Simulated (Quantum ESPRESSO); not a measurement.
# An isovalent swap in BaO: field gradients

Host, cell and atoms relaxed with PBE and no dispersion term (field gradients by the PAW reconstruction of the field gradient on a scalar-relativistic PBE ground state (a modified build of Quantum ESPRESSO, JTH datasets), 22.5 Ha, k-mesh 4×4×4 through Γ):

```json
[
 {"site": "Ba (atoms 1, 3, 5, 7)", "site symmetry": "m-3m", "Vzz (10²¹ V/m²)": "0", "η_Q": "–", "∣C_Q∣ (MHz)": "0 (¹³⁷Ba)"},
 {"site": "O (atoms 2, 4, 6, 8)", "site symmetry": "m-3m", "Vzz (10²¹ V/m²)": "0", "η_Q": "–", "∣C_Q∣ (MHz)": "0 (¹⁷O)"}
]
```

Its cell: a = 5.606 Å, b = 5.606 Å, c = 5.606 Å, α = 90.00°, β = 90.00°, γ = 90.00°.

Changed cell (atom 2 is the new one; 22.5 Ha, k-mesh 4×4×4 through Γ):

```yaml
crystal:
  lattice:
    - [5.88470, 0.00000, 0.00000]
    - [0.00000, 5.88470, 0.00000]
    - [0.00000, 0.00000, 5.88470]
  atoms:
    - { symbol: Ba, position: [0.00000, 0.00000, 0.00000] }
    - { symbol: S, position: [0.50000, 0.00000, 0.00000] }
    - { symbol: Ba, position: [0.00000, 0.50000, 0.50000] }
    - { symbol: O, position: [0.50000, 0.50000, 0.50000] }
    - { symbol: Ba, position: [0.50000, 0.00000, 0.50000] }
    - { symbol: O, position: [0.00000, 0.00000, 0.50000] }
    - { symbol: Ba, position: [0.50000, 0.50000, 0.00000] }
    - { symbol: O, position: [0.00000, 0.50000, 0.00000] }
```
The cell was made here from a computed Materials Project entry: one of 4 O replaced by S, cell and atoms relaxed (PBE without dispersion, pw.x of Quantum ESPRESSO, symmetry kept). The parent is BaO in Fm-3m. The swapped cell is a model, not a known phase. Stability against distortions was not tested.

Quadrupole moments taken as inputs (sizes, barn, from the tables of PySCF and pymatgen): ¹³⁷Ba 0.245, ¹⁷O 0.0256, ³³S 0.0678.

Principal values are ordered |Vxx| ≤ |Vyy| ≤ |Vzz|, η = (Vxx − Vyy)/Vzz, and C_Q = eQVzz/h is given by its size. Cores are frozen. Ba had no test against all-electron runs. Spin–orbit coupling is left out, a limit on Ba.

**Question.** What do the sites of the changed cell show?

**Answer.** 
| site | distance to atom 2 (Å) | Vzz (10²¹ V/m²) | η_Q | ∣C_Q∣ (MHz) |
|---|---|---|---|---|
| Ba1 (atoms 1, 5, 7) | 2.94 | -9.71 | 0.00 | 57.5 |
| S (atom 2) | – | 0 | – | 0 |
| Ba2 (atom 3) | 5.10 | 0 | – | 0 |
| O (atoms 4, 6, 8) | 4.16 | under 0.2 | – | under 0.12 |
The swap repeats in every cell, so this is an ordered compound and not a dilute impurity.
